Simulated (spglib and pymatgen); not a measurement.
**La12Fe2I17 in P-1**

Space group P-1 (No. 2); a = 9.892 Å, b = 11.982 Å, c = 12.158 Å, α = 73.58°, β = 74.84°, γ = 67.24°

```json
[
 {"atom": "La", "site": "2i", "symmetry": "1", "x": "0.4505", "y": "0.4783", "z": "0.3298"},
 {"atom": "La", "site": "2i", "symmetry": "1", "x": "0.4377", "y": "0.3274", "z": "0.0011"},
 {"atom": "La", "site": "2i", "symmetry": "1", "x": "0.2963", "y": "0.0031", "z": "0.0812"},
 {"atom": "La", "site": "2i", "symmetry": "1", "x": "0.1590", "y": "0.7169", "z": "0.1540"},
 {"atom": "La", "site": "2i", "symmetry": "1", "x": "0.4243", "y": "0.2378", "z": "0.7332"},
 {"atom": "La", "site": "2i", "symmetry": "1", "x": "0.1674", "y": "0.8148", "z": "0.4234"},
 {"atom": "Fe", "site": "2i", "symmetry": "1", "x": "0.3609", "y": "0.7331", "z": "0.2135"},
 {"atom": "I", "site": "2i", "symmetry": "1", "x": "0.0559", "y": "0.1068", "z": "0.3148"},
 {"atom": "I", "site": "2i", "symmetry": "1", "x": "0.5403", "y": "0.0588", "z": "0.1825"},
 {"atom": "I", "site": "2i", "symmetry": "1", "x": "0.5716", "y": "0.1724", "z": "0.4727"},
 {"atom": "I", "site": "2i", "symmetry": "1", "x": "0.1387", "y": "0.3107", "z": "0.9500"},
 {"atom": "I", "site": "2i", "symmetry": "1", "x": "0.2093", "y": "0.4167", "z": "0.2502"},
 {"atom": "I", "site": "2i", "symmetry": "1", "x": "0.6938", "y": "0.3651", "z": "0.1078"},
 {"atom": "I", "site": "2i", "symmetry": "1", "x": "0.2517", "y": "0.5254", "z": "0.5900"},
 {"atom": "I", "site": "2i", "symmetry": "1", "x": "0.1162", "y": "0.2158", "z": "0.6305"},
 {"atom": "I", "site": "1a", "symmetry": "-1", "x": "0.0000", "y": "0.0000", "z": "0.0000"}
]
```

Decompose the zone-centre vibrations into irreducible representations and say which are IR or Raman active.

Point group -1, 31 atoms in the primitive cell, 93 modes. Γ = 45Ag + 48Au. Acoustic: 3Au. IR active: 45Au. Raman active: 45Ag. Silent: none. (Labels as in phonopy's character tables, standard setting.)

Coordinates from mp-570039 of the Materials Project (computed, not measured). Analysis: spglib and pymatgen, 0.01 Å.
